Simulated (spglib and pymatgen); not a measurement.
**Cs4Pr6OsI13: a form to analyse**

Space group C2/m (No. 12); a = 14.6373 Å, b = 14.0698 Å, c = 12.5626 Å, α = γ = 90.00°, β = 119.91°

```
atom  site  symmetry       x       y       z
----  ----  --------  ------  ------  ------
Cs      4h         2  0.5000  0.2174  0.5000
Cs      4i         m  0.1761  0.5000  0.2820
Pr      4i         m  0.0097  0.0000  0.2238
Pr      8j         1  0.1586  0.1436  0.0852
Os      2a       2/m  0.0000  0.0000  0.0000
I       8j         1  0.3340  0.3336  0.1699
I       4i         m  0.3651  0.0000  0.2198
I       4g         2  0.0000  0.3241  0.0000
I       2c       2/m  0.5000  0.5000  0.5000
I       8j         1  0.1882  0.1628  0.3586
```

List the spots of the zero-order Laue zone for the beam along [111].

one of each Friedel pair, out to 0.46 1/Å (kinematic intensities, thin crystal, no double diffraction; above 0.5 % of the strongest):

```tsv
hkl	g (1/Å)	d (Å)	I (%)
1 -1 0	0.106	9.423	8.1
2 0 -2	0.172	5.802	3.4
2 -2 0	0.212	4.711	1.6
3 -1 -2	0.227	4.412	3.0
0 2 -2	0.232	4.306	11
4 -2 -2	0.309	3.234	1.1
3 -3 0	0.318	3.141	100
3 1 -4	0.331	3.025	13
2 2 -4	0.350	2.860	1.2
5 -1 -4	0.388	2.574	1.1
5 -3 -2	0.403	2.482	1.3
2 -4 2	0.410	2.438	1.6
4 -4 0	0.425	2.356	4.6
6 -2 -4	0.453	2.206	1.4
0 4 -4	0.464	2.153	17
```

Coordinates from mp-1192677 of the Materials Project (computed, not measured). By spglib and pymatgen, symprec 0.01 Å.
